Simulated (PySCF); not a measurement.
Gas-phase reaction: 2 Si2O2 + H2 = 2 SiO2 + 2 SiH

Method: PySCF energies plus ideal-gas RRHO corrections (1 bar). † marks an energy on the PBE0/def2-TZVP geometry and frequencies. MP2 and CCSD(T) freeze the core. Open shells (unrestricted): SiH (multiplicity 2); the rest are closed-shell singlets. Spin-orbit splitting is ignored; it lowers the true energy and changes the entropy of SiH. Si2O2: computed as isolated molecules; such fragments, hydroxides, amides, oligomers or adducts are transient or little studied in the gas. MP2 isn't extrapolated to the basis-set limit. CCSD(T) isn't extrapolated to the basis-set limit. Warning, large T1 diagnostic: SiO2 (CCSD(T)/def2-SVP†).

MP2/def2-TZVPP† gives ΔH°(298 K) = 987 kJ.

Task: What do PBE0/def2-SVP†, r2SCAN/def2-TZVP†, CCSD(T)/def2-SVP† give?

Result: PBE0/def2-SVP†: 985 kJ; r2SCAN/def2-TZVP†: 972 kJ; CCSD(T)/def2-SVP†: 940 kJ. For scale, ΔH°(298 K) is 987 kJ at this level, 1074 kJ at ωB97M-V/def2-TZVP†, and runs from 336 to 1088 kJ over the 20 levels computed.
